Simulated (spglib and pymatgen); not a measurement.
The cell below is in an arbitrary setting: basis, origin, orientation and order of atoms are not standard.

```xyz
10
Lattice="-2.0372 3.5285 17.7728 2.0372 3.5285 -17.7728 0.0000 0.0000 -17.7728" Properties=species:S:1:pos:R:3 pbc="T T T"
Co     0.0144     6.7954    -2.7631
Co     0.0144     2.0908    -2.8422
Co     0.0144     2.0908   -11.6497
Co     0.0144     6.7954   -11.7285
I      0.0144     2.0908   -16.1324
I      0.0144     6.7954    -7.2458
Pr     0.0144     4.4431    -0.9100
Pr     0.0144     4.4431   -13.5820
Pr     0.0144     4.4431    -4.6956
Pr     0.0144     4.4431    -9.7964
```

Reduce this cell to its standard setting and name the space group.

Hexagonal, point group 6/mmm, Pearson symbol hP10; the primitive cell holds 10 atoms. Sites, in one of the equivalent choices of origin:

Space group P6₃/mmc (No. 194); a = b = 4.0743 Å, c = 17.7728 Å, α = β = 90.00°, γ = 120.00°

| atom | site | symmetry | x | y | z |
|---|---|---|---|---|---|
| Pr | 4e | 3m. | 0.0000 | 0.0000 | 0.1065 |
| Co | 4f | 3m. | 0.3333 | 0.6667 | 0.0022 |
| I | 2d | -6m2 | 0.6667 | 0.3333 | 0.2500 |

The structure is the DFT-relaxed one (GGA, GGA+U or r2SCAN) of Materials Project entry mp-567727. (spglib and pymatgen; tolerance 0.01 Å.)
